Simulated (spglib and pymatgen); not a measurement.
YCoC: tetragonal, a = 3.6271 Å, b = 3.6271 Å, c = 6.9147 Å, α = 90.00°, β = 90.00°, γ = 90.00°.

Task: Compute d for (1 -1 3) and (233) and their interplanar angle.

Result: d(1 -1 3) = 1.714 Å, d(233) = 0.922 Å, angle between normals 79.8°; both lie in the zone [-12 3 5].

Task: Give the spacings of the planes (313) and (-1 1 1) and the angle between them.

Result: d(313) = 1.027 Å, d(-1 1 1) = 2.405 Å, angle between normals 102.7°; both lie in the zone [-1 -3 2].

Task: Give the spacings of the planes (122) and (221) and the angle between them.

Result: d(122) = 1.469 Å, d(221) = 1.261 Å, angle between normals 22.8°; both lie in the zone [-2 3 -2].

Structure: Materials Project mp-21422, relaxed with DFT. (spglib and pymatgen; tolerance 0.01 Å.)
